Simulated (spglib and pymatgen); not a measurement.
**Pr(CoB)₂ structure problem**

```
CELL_PARAMETERS angstrom
     -1.78652     1.78652     5.03517
      1.78652    -1.78652     5.03517
      1.78652     1.78652    -5.03517
ATOMIC_POSITIONS crystal
  Pr 0.00000 0.00000 0.00000
  Co 0.75000 0.25000 0.50000
  Co 0.25000 0.75000 0.50000
  B  0.66649 0.66649 0.00000
  B  0.33351 0.33351 0.00000
```

Problem. Compute the reciprocal basis b1, b2, b3 (a_i·b_j = 2π δ_ij).

Solution. rows in 1/Å:
```
0.0000  1.7585  0.6239
1.7585  0.0000  0.6239
1.7585  1.7585  0.0000
```

Zone volume 3.859 Å⁻³.

Problem. Reduce the Γ-centred 17×17×17 Monkhorst–Pack mesh by symmetry and time reversal: how many points are left?

Solution. 405 of 4913.

The structure is the DFT-relaxed one (GGA, GGA+U or r2SCAN) of Materials Project entry mp-4322. (spglib and pymatgen; tolerance 0.01 Å.)
